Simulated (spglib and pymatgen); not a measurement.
Space group Fm-3m (No. 225); a = b = c = 7.3701 Å, α = β = γ = 90.00°

| atom | site | symmetry | x | y | z |
|---|---|---|---|---|---|
| Hf | 4a | m-3m | 0.0000 | 0.0000 | 0.0000 |
| B | 48i | m.m2 | 0.1698 | 0.1698 | 0.5000 |

Problem. Do the factor-group analysis of the Γ-point phonons.

Solution. Point group m-3m, 13 atoms in the primitive cell, 39 modes. Γ = A1g + A2g + 2Eg + 2T1g + 2T2g + A2u + Eu + 4T1u + 2T2u. Acoustic: T1u. IR active: 3T1u. Raman active: A1g + 2Eg + 2T2g. Silent: A2g + 2T1g + A2u + Eu + 2T2u. (Labels as in phonopy's character tables, standard setting.)

Structure: Materials Project mp-1001600, relaxed with DFT. By spglib and pymatgen, symprec 0.01 Å.
